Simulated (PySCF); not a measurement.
Gas-phase reaction: 4 PH3 + i-Si4H10 ⇌ 4 H3SiPH2 + H2

Method: PySCF energies plus ideal-gas RRHO corrections (1 bar). † marks an energy on the PBE0/def2-TZVP geometry and frequencies; other levels use their own. MP2 and CCSD(T) freeze the core. 6-31G* has spherical d functions here. All species are closed-shell singlets. B3LYP is the form with VWN-RPA correlation. MP2 isn't extrapolated to the basis-set limit. CCSD(T) isn't extrapolated to the basis-set limit.

| level | ΔH°(298 K), kJ |
|---|---|
| B3LYP/def2-TZVP† | ? |
| CCSD(T)/def2-SVP† | -4 |
| HF/6-31G* | -24 |
| M06-2X/def2-TZVP† | ? |
| MP2/def2-SVP† | -21 |
| PBE/def2-SVP | -20 |
| LDA/def2-TZVP† | ? |
| ωB97X-V/def2-TZVP† | ? |

Problem. Fill in the missing entries.

Solution. 
- B3LYP/def2-TZVP†, ΔH°(298 K), kJ: -34
- M06-2X/def2-TZVP†, ΔH°(298 K), kJ: -46
- LDA/def2-TZVP†, ΔH°(298 K), kJ: -34
- ωB97X-V/def2-TZVP†, ΔH°(298 K), kJ: -36
